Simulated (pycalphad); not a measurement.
An equivalent pycalphad script:

```python
from pycalphad import Database, equilibrium, calculate, variables as v
import numpy as np
db = Database('COST507.tdb')
comps = ['MG', 'LI', 'AL', 'VA']
phases = ['AL12MG17', 'AL2LI3', 'AL4LI9', 'ALLI', 'ALLIMG_TAU', 'ALMG_BETA', 'ALMG_EPS', 'ALMG_GAMMA', 'BCC_A2', 'FCC_A1', 'HCP_A3', 'LIQUID']
eq = equilibrium(db, comps, phases, {v.X('LI'): 0.0529, v.X('AL'): 0.0918, v.T: np.arange(1050, 349, -25), v.P: 101325, v.N: 1}, output=['HM', 'SM'])
```

Source of the numbers: pycalphad with the COST 507 light-alloy database (1999); pressure 1 atm. These are 1990s assessments: newer ones move some temperatures and phases. Phase fractions are per mole of atoms. Kinetics are ignored, which matters at the lower temperatures.

Results at three of the temperatures:

```
T = 975.00 K, P = 101325 Pa, N = 1 mol of atoms
G = -49374 J/mol, H = 26332 J/mol, S = 77.65 J/(mol K)  (SER reference)
chemical potentials (J/mol): Mg -46364, Li -74584, Al -62898
phase             fraction      x(Mg)      x(Li)      x(Al)
LIQUID              1.0000     0.8553     0.0529     0.0918
```

```
T = 525.00 K, P = 101325 Pa, N = 1 mol of atoms
G = -20825 J/mol, H = 4530 J/mol, S = 48.30 J/(mol K)  (SER reference)
chemical potentials (J/mol): Mg -19181, Li -43394, Al -23138
phase             fraction      x(Mg)      x(Li)      x(Al)
HCP_A3              0.9006     0.9396     0.0129     0.0475
ALLI                0.0846     0.0047     0.4879     0.5075
ALMG_GAMMA          0.0148     0.5876       none     0.4124
```

```
T = 500.00 K, P = 101325 Pa, N = 1 mol of atoms
G = -19640 J/mol, H = 3618 J/mol, S = 46.52 J/(mol K)  (SER reference)
chemical potentials (J/mol): Mg -17957, Li -42751, Al -22008
phase             fraction      x(Mg)      x(Li)      x(Al)
HCP_A3              0.8792     0.9534     0.0089     0.0377
ALLI                0.0922     0.0034     0.4886     0.5080
ALMG_GAMMA          0.0286     0.5871       none     0.4129
```

Changes of the phase set, refined by bisection:

```
T (K)     phases above                phases below
-----  ---------------  --------------------------
859.5           LIQUID             HCP_A3 + LIQUID
710.4  HCP_A3 + LIQUID                      HCP_A3
638.8           HCP_A3               ALLI + HCP_A3
547.0    ALLI + HCP_A3  ALLI + ALMG_GAMMA + HCP_A3
```

Database names, with the compositions (at.%) that they take in these runs: ALLI: Al 50 Li 49 Mg 0; ALMG_GAMMA: Mg 59 Al 41. HCP_A3 is hcp. An entry "none" or "no" means that the model of the phase leaves that element out.
